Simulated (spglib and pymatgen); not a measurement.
**Mg$_{2}$Sc: a form to analyse**

Mg₂Sc: monoclinic, a = 11.8338 Å, b = 3.1938 Å, c = 7.6601 Å, α = 90.00°, β = 104.69°, γ = 90.00°.

Give the spacings of the planes (0 1 -1) and (1 -1 0) and the angle between them.

d(0 1 -1) = 2.933 Å, d(1 -1 0) = 3.076 Å, angle between normals 155.7°; both lie in the zone [-1 -1 -1].

Give the spacings of the planes (-1 2 3) and (223) and the angle between them.

d(-1 2 3) = 1.354 Å, d(223) = 1.267 Å, angle between normals 19.4°; both lie in the zone [0 3 -2].

Give the spacings of the planes (3 3 -2) and (-1 3 3) and the angle between them.

d(3 3 -2) = 1.006 Å, d(-1 3 3) = 0.983 Å, angle between normals 39.3°; both lie in the zone [15 -7 12].

Structure: Materials Project mp-1185777, relaxed with DFT. Analysis: spglib and pymatgen, 0.01 Å.
